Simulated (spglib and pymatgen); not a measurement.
Space group Pmn2₁ (No. 31); a = 3.768 Å, b = 12.647 Å, c = 13.636 Å, α = 90.00°, β = 90.00°, γ = 90.00°

```tsv
atom	site	symmetry	x	y	z
Ta	2a	m..	0.0000	0.0587	0.0055
Ta	2a	m..	0.0000	0.2753	0.4900
Te	2a	m..	0.0000	0.0659	0.3961
Te	2a	m..	0.0000	0.1956	0.8532
Te	2a	m..	0.0000	0.3482	0.0896
Te	2a	m..	0.0000	0.4154	0.6387
Te	2a	m..	0.0000	0.5659	0.4012
Te	2a	m..	0.5000	0.3248	0.3478
Te	2a	m..	0.0000	0.8489	0.1028
Te	2a	m..	0.5000	0.1084	0.1473
Ru	2a	m..	0.0000	0.5446	0.0031
Ru	2a	m..	0.0000	0.7630	0.4887
```

How many optical modes are there at Γ, of which symmetry, and which show in IR and Raman spectra?

Point group mm2, 24 atoms in the primitive cell, 72 modes. Γ = 24A1 + 12A2 + 12B1 + 24B2. Acoustic: A1 + B1 + B2. IR active: 23A1 + 11B1 + 23B2. Raman active: 23A1 + 12A2 + 11B1 + 23B2. Silent: none. (Labels as in phonopy's character tables, standard setting.)…

Structure: Materials Project mp-1191708, relaxed with DFT. (spglib and pymatgen; tolerance 0.01 Å.)
